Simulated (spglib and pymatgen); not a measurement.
Space group P4/mmm (No. 123); a = 3.6387 Å, b = 3.6387 Å, c = 11.2755 Å, α = 90.00°, β = 90.00°, γ = 90.00°

```tsv
atom	site	symmetry	x	y	z
Na	2h	4mm	0.5000	0.5000	0.1388
Na	2g	4mm	0.0000	0.0000	0.3655
H	2h	4mm	0.5000	0.5000	0.3516
H	2g	4mm	0.0000	0.0000	0.1507
Pd	1a	4/mmm	0.0000	0.0000	0.0000
Pt	1d	4/mmm	0.5000	0.5000	0.5000
```

Problem. Generate every atomic position in the conventional cell.

Solution. 10 atoms, in fractional coordinates:

```json
[
 {"atom": "Na", "x": "0.5000", "y": "0.5000", "z": "0.1388"},
 {"atom": "Na", "x": "0.5000", "y": "0.5000", "z": "0.8612"},
 {"atom": "Na", "x": "0.0000", "y": "0.0000", "z": "0.3655"},
 {"atom": "Na", "x": "0.0000", "y": "0.0000", "z": "0.6345"},
 {"atom": "H", "x": "0.5000", "y": "0.5000", "z": "0.3516"},
 {"atom": "H", "x": "0.5000", "y": "0.5000", "z": "0.6484"},
 {"atom": "H", "x": "0.0000", "y": "0.0000", "z": "0.1507"},
 {"atom": "H", "x": "0.0000", "y": "0.0000", "z": "0.8493"},
 {"atom": "Pd", "x": "0.0000", "y": "0.0000", "z": "0.0000"},
 {"atom": "Pt", "x": "0.5000", "y": "0.5000", "z": "0.5000"}
]
```

The structure is the DFT-relaxed one (GGA, GGA+U or r2SCAN) of Materials Project entry mp-1221165. Worked out with spglib and pymatgen to 0.01 Å.
